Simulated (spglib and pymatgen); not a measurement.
Space group Pnma (No. 62); a = 9.088 Å, b = 13.204 Å, c = 5.208 Å, α = β = γ = 90.00°

```tsv
atom	site	symmetry	x	y	z
Sr	4c	.m.	0.0082	0.2500	0.9929
Sr	8d	1	0.1677	0.5877	0.4773
Ni	8d	1	0.1595	0.1616	0.4610
Ni	4a	-1	0.0000	0.0000	0.0000
N	4c	.m.	0.2406	0.2500	0.6913
N	8d	1	0.0798	0.0773	0.2344
```

Expand the sites to the full conventional cell.

36 atoms, in fractional coordinates:

```csv
atom,x,y,z
Sr,0.0082,0.2500,0.9929
Sr,0.4918,0.7500,0.4929
Sr,0.5082,0.2500,0.5071
Sr,0.9918,0.7500,0.0071
Sr,0.1677,0.5877,0.4773
Sr,0.1677,0.9123,0.4773
Sr,0.3323,0.0877,0.9773
Sr,0.3323,0.4123,0.9773
Sr,0.6677,0.5877,0.0227
Sr,0.6677,0.9123,0.0227
Sr,0.8323,0.0877,0.5227
Sr,0.8323,0.4123,0.5227
Ni,0.1595,0.1616,0.4610
Ni,0.1595,0.3384,0.4610
Ni,0.3405,0.6616,0.9610
Ni,0.3405,0.8384,0.9610
Ni,0.6595,0.1616,0.0390
Ni,0.6595,0.3384,0.0390
Ni,0.8405,0.6616,0.5390
Ni,0.8405,0.8384,0.5390
Ni,0.0000,0.0000,0.0000
Ni,0.0000,0.5000,0.0000
Ni,0.5000,0.0000,0.5000
Ni,0.5000,0.5000,0.5000
N,0.2406,0.2500,0.6913
N,0.2594,0.7500,0.1913
N,0.7406,0.2500,0.8087
N,0.7594,0.7500,0.3087
N,0.0798,0.0773,0.2344
N,0.0798,0.4227,0.2344
N,0.4202,0.5773,0.7344
N,0.4202,0.9227,0.7344
N,0.5798,0.0773,0.2656
N,0.5798,0.4227,0.2656
N,0.9202,0.5773,0.7656
N,0.9202,0.9227,0.7656
```

Structure: Materials Project mp-21524, relaxed with DFT. (spglib and pymatgen; tolerance 0.01 Å.)
